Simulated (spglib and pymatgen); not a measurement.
Nb4CoSe8 in P6₃/mmc

```cif
data_Co2Nb8Se16
_chemical_formula_sum 'Nb8 Co2 Se16'
_space_group_name_H-M_alt 'P63/mmc'
_space_group_IT_number 194
_space_group_name_Hall '-P 6c 2c'
_cell_length_a 6.99590
_cell_length_b 6.99590
_cell_length_c 12.60500
_cell_angle_alpha 90.000
_cell_angle_beta 90.000
_cell_angle_gamma 120.000
loop_
_atom_site_label
_atom_site_type_symbol
_atom_site_symmetry_multiplicity
_atom_site_Wyckoff_symbol
_atom_site_fract_x
_atom_site_fract_y
_atom_site_fract_z
_atom_site_occupancy
Nb1 Nb 2 b 0.00000 0.00000 0.25000 1
Nb2 Nb 6 h 0.51000 0.02000 0.25000 1
Co1 Co 2 a 0.00000 0.00000 0.00000 1
Se1 Se 4 f 0.66667 0.33333 0.11210 1
Se2 Se 12 k 0.16780 0.33560 0.12000 1
```

Task: Decompose the zone-centre vibrations into irreducible representations and say which are IR or Raman active.

Result: Point group 6/mmm, 26 atoms in the primitive cell, 78 modes. Γ = 4A1g + 2A2g + 5B1g + B2g + 5E1g + 7E2g + A1u + 6A2u + 2B1u + 5B2u + 8E1u + 6E2u. Acoustic: A2u + E1u. IR active: 5A2u + 7E1u. Raman active: 4A1g + 5E1g + 7E2g. Silent: 2A2g + 5B1g + B2g + A1u + 2B1u + 5B2u + 6E2u. (Labels as in phonopy's character tables, standard setting.)

The structure is the DFT-relaxed one (GGA, GGA+U or r2SCAN) of Materials Project entry mp-1193368. By spglib and pymatgen, symprec 0.01 Å.
